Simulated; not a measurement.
Subject: the energy of the free Cu(111) sheet (cell A) over Cu (fcc, Fm-3m). Reaction: 2 Cu (fcc) → cell A. A negative value means that the right-hand side lies lower. The value is per atom of the right-hand side.

Cell A: a sheet of composition Cu2 laid out as a (111) plane of Cu (fcc, Fm-3m), 2 atoms, hexagonal cell of 2.57 Å (5.7 Å²), symmetry P-3m1, 2.1 Å thick under 16 Å of vacuum, in-plane vectors held at the crystal's; planes from bottom to top: Cu × 2; all atoms within 0.5 Å of the crystal's sites, so no reconstruction; a model cell; spin state with PBE: run without spin, k-point mesh 21×21×1.
```
Cu
1.0
    2.56669     0.00000     0.00000
    1.28335     2.22282     0.00000
    0.00000     0.00000    18.09569
Cu
2
Direct
  0.66667   0.66667   0.44301
  0.00000   0.00000   0.55699
```

Reference: Cu (fcc, Fm-3m), 1 atom in the cell, a perfect crystal on lattice vectors that match the other cells'; spin state with PBE: run without spin, k-point mesh 21×21×22 on the run's own vectors.

Computed with an electronic-structure code (plane waves, PAW), the program's default PAW set, cutoff 420 eV, 500 eV for r2SCAN. The structures are at rest with PBE, within the held lattices; other levels are single points on them. Neutral cells; Fermi-Dirac smearing of at most 0.10 eV in the solids, energies taken to zero width. The lattices are those relaxed with PBE or held as stated, so at other levels the solids can be strained, which adds to the spread. A dispersion term (D3(BJ), or D4 for r2SCAN) was computed beside these levels and is taken off wherever the name lacks it. Static lattices, no vibrational contributions. Cell A has symmetry P-3m1 and got no random move, so less symmetric positions, which may lie lower, weren't tried.

Question: What is the computed value (r2SCAN)?

Answer: 561 meV/atom, for 2 Cu (fcc) → cell A.

Question: How does the value move with the functional?

Answer: 
```tsv
Functional	value (meV/atom)	less r2SCAN
PBE	471	-90
```

The levels span 90 meV/atom, from PBE (471) to r2SCAN (561).

The program is a quantum-chemistry and plane-wave code.
